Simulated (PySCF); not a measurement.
Gas-phase reaction: Ga2F6 + 2 BrF ⇌ 2 GaBr + 4 F2

Method: PySCF energies plus ideal-gas RRHO corrections (1 bar). † marks an energy on the PBE0/def2-TZVP geometry and frequencies; other levels use their own. CCSD(T) freezes the core. 6-31G* has spherical d functions here. All species are closed-shell singlets. B3LYP is the form with VWN-RPA correlation. Br, Ga: all electrons, no relativistic terms. Ga2F6: computed as isolated molecules; such fragments, hydroxides, amides, oligomers or adducts are transient or little studied in the gas. CCSD(T) isn't extrapolated to the basis-set limit. The harmonic model lacks anharmonicity and excited electronic states, which grow with temperature; levels with a mode under 35 cm⁻¹ are left out. Soft modes under 120 cm⁻¹ make the harmonic entropy rough for Ga2F6.

ΔH° and ΔS° at 298 K: B3LYP/6-31G* 1874 kJ, 429 J/K; CCSD(T)/def2-SVP† 2017 kJ, 426 J/K; HF/6-31G* 2096 kJ, 437 J/K.

Question: With the heat capacities included, give log10 K (1 bar) at 800, 1000, 1200, 1600, 1800 K from B3LYP/6-31G*, CCSD(T)/def2-SVP†, HF/6-31G*.

Answer: 
```csv
T (K),B3LYP/6-31G*,CCSD(T)/def2-SVP†,HF/6-31G*
800,-100.4,-109.9,-114.6
1000,-76.2,-83.8,-87.4
1200,-60.1,-66.5,-69.4
1600,-40.1,-44.9,-46.9
1800,-33.5,-37.8,-39.5
```
